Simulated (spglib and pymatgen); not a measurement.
Ho$_{6}$Mn$_{23}$: a form to analyse

Ho$_{6}$Mn$_{23}$: cubic, a = 12.0296 Å, b = 12.0296 Å, c = 12.0296 Å, α = 90.00°, β = 90.00°, γ = 90.00°.

Task: Compute d for (221) and (201) and their interplanar angle.

Result: d(221) = 4.010 Å, d(201) = 5.380 Å, angle between normals 41.8°; both lie in the zone [1 0 -2].

Task: Compute d for (-1 -1 2) and (0 3 -1) and their interplanar angle.

Result: d(-1 -1 2) = 4.911 Å, d(0 3 -1) = 3.804 Å, angle between normals 130.2°; both lie in the zone [-5 -1 -3].

Task: Give the spacings of the planes (110) and (-2 1 1) and the angle between them.

Result: d(110) = 8.506 Å, d(-2 1 1) = 4.911 Å, angle between normals 106.8°; both lie in the zone [1 -1 3].

Coordinates from mp-669648 of the Materials Project (computed, not measured). Worked out with spglib and pymatgen to 0.01 Å.
